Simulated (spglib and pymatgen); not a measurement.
Cs₂CoBr₄: one structure

Space group Pnma (No. 62); a = 10.262 Å, b = 7.743 Å, c = 13.570 Å, α = β = γ = 90.00°

```tsv
atom	site	symmetry	x	y	z
Cs	4c	.m.	0.0181	0.7500	0.1704
Cs	4c	.m.	0.1330	0.2500	0.4063
Co	4c	.m.	0.2341	0.2500	0.0790
Br	8d	1	0.1777	0.0027	0.6545
Br	4c	.m.	0.0018	0.2500	0.0992
Br	4c	.m.	0.1833	0.7500	0.4132
```

Task: With the formal charges Cs +1, Co +2, Br -1, give the electrostatic site potentials and the Ewald energy per formula unit.

Result: Ewald energy -39.89 eV per Cs2CoBr4 (-3848 kJ/mol). Potentials: Cs (4c at 0.018, 0.750, 0.170) -7.39 V, Cs (4c at 0.133, 0.250, 0.406) -6.47 V, Co (4c) -16.11 V, Br (8d) 8.25 V, Br (4c at 0.002, 0.250, 0.099) 8.84 V, Br (4c at 0.183, 0.750, 0.413) 8.37 V (zero of potential: the cell average). This is the point-charge term alone, without repulsion, polarisation or covalency.

Structure: Materials Project mp-1214168, relaxed with DFT. Analysis: spglib and pymatgen, 0.01 Å.
